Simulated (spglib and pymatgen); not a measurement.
## Cu12Sb4S13 in I-43m

```cif
data_Cu24S26Sb8
_chemical_formula_sum 'Cu24 Sb8 S26'
_space_group_name_H-M_alt 'I-43m'
_space_group_IT_number 217
_space_group_name_Hall 'I -4 2 3'
_cell_length_a 10.29849
_cell_length_b 10.29849
_cell_length_c 10.29849
_cell_angle_alpha 90.000
_cell_angle_beta 90.000
_cell_angle_gamma 90.000
loop_
_atom_site_label
_atom_site_type_symbol
_atom_site_symmetry_multiplicity
_atom_site_Wyckoff_symbol
_atom_site_fract_x
_atom_site_fract_y
_atom_site_fract_z
_atom_site_occupancy
Cu1 Cu 12 e 0.00000 0.00000 0.22304 1
Cu2 Cu 12 d 0.00000 0.25000 0.50000 1
Sb1 Sb 8 c 0.22767 0.22767 0.22767 1
S1 S 24 g 0.11663 0.11663 0.63498 1
S2 S 2 a 0.00000 0.00000 0.00000 1
```

How many optical modes are there at Γ, of which symmetry, and which show in IR and Raman spectra?

Point group -43m, 29 atoms in the primitive cell, 87 modes. Γ = 4A1 + 2A2 + 6E + 9T1 + 14T2. Acoustic: T2. IR active: 13T2. Raman active: 4A1 + 6E + 13T2. Silent: 2A2 + 9T1. (Labels as in phonopy's character tables, standard setting.)

Structure: Materials Project mp-647164, relaxed with DFT. (spglib and pymatgen; tolerance 0.01 Å.)
